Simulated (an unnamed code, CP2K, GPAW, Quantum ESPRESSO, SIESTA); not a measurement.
Code comparison for CdPd (P1, 2 atoms in the cell)

Self-consistent single point.

```yaml
crystal:
  lattice:
    - [3.03726, 0.00000, 0.00000]
    - [0.00000, 3.03726, 0.00000]
    - [0.00000, 0.00000, 3.69349]
  atoms:
    - { symbol: Cd, position: [0.98910, 0.00840, 0.99958] }
    - { symbol: Pd, position: [0.51090, 0.49160, 0.50042] }
```

Shared settings, as the unnamed code writes them: kpoints.mp_grid.grid = 9 9 8; scf.occupations.method = fermi_dirac; scf.occupations.width = 0.0073 Ry. Potentials and cutoffs stand in the table.

```tsv
code	model	pressure (GPa)	largest force (eV/Å)	cutoff
GPAW	PBEsol, GPAW PAW datasets PBEsol (made by gpaw-setup)	-4.19	0.322	550 eV
Quantum ESPRESSO	PBEsol, GBRV 1.5 ultrasoft (PBESOL) pseudopotentials	-3.69	0.334	40 Ry
unnamed code	PBEsol, PAW files made with PBE	-3.96	0.325	default
SIESTA	GGA PBEsol, numerical atomic orbitals DZP, PseudoDojo PBEsol standard norm-conserving potentials (rewritten from UPF to PSML)	-5.93	0.339	grid 350 Ry
CP2K	PBEsol, GPW, DZVP-MOLOPT-SR-GTH basis, GTH-PBE potentials (GTH_POTENTIALS)	-1.45	0.363	grid 500 Ry
```

On the unnamed code's run: spin polarisation is off.

The spread over the programs that give each value: pressure within 4.48 GPa; largest force within 0.041 eV/Å.

SIESTA and CP2K use small atom-centred bases, whose incompleteness enters pressures, forces and empty levels differently from a plane-wave cutoff. The unnamed code's pressure is given at a fixed set of plane waves, as the other plane-wave codes print theirs; with its correction for the finite basis it is -3.93 GPa. In the pressure, SIESTA (by 1.97) and CP2K (by 2.51) lie more than 1 GPa from the median of the plane-wave programs.

The starting cell comes from a database of computed structures (which also holds hypothetical and non-ambient phases and stackings), without a prior relaxation at this level. Its atoms were displaced at random from the sites of space group no. 123.

Left out of this page: Elk (not drawn, or without a comparable value).

Keys are those of the unnamed code.
